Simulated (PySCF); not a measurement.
Gas-phase reaction: 2 AlH3 + 2 CH3CF3 + C2H2 (acetylene) → 2 Al(CH3)2F + CH2FCF3

Method: PySCF energies plus ideal-gas RRHO corrections (1 bar). † marks an energy on the PBE0/def2-TZVP geometry and frequencies; other levels use their own. CCSD(T) freezes the core. All species are closed-shell singlets. B3LYP is the form with VWN-RPA correlation. AlH3, Al(CH3)2F: computed as isolated molecules; such fragments, hydroxides, amides, oligomers or adducts are transient or little studied in the gas. CCSD(T) isn't extrapolated to the basis-set limit.

```tsv
level	ΔH°(298 K), kJ
B3LYP/def2-TZVP†	(withheld)
CCSD(T)/def2-SVP†	-726
HF/def2-TZVP†	(withheld)
M06-2X/def2-TZVP†	(withheld)
PBE/def2-TZVP†	-794
PBE0/def2-SVP†	-777
PBE0/def2-TZVP	-809
LDA/def2-TZVP†	-839
ωB97X-V/def2-TZVP†	(withheld)
```

Q: Fill in the missing entries.

A: 
- B3LYP/def2-TZVP†, ΔH°(298 K), kJ: -774
- HF/def2-TZVP†, ΔH°(298 K), kJ: -709
- M06-2X/def2-TZVP†, ΔH°(298 K), kJ: -829
- ωB97X-V/def2-TZVP†, ΔH°(298 K), kJ: -791
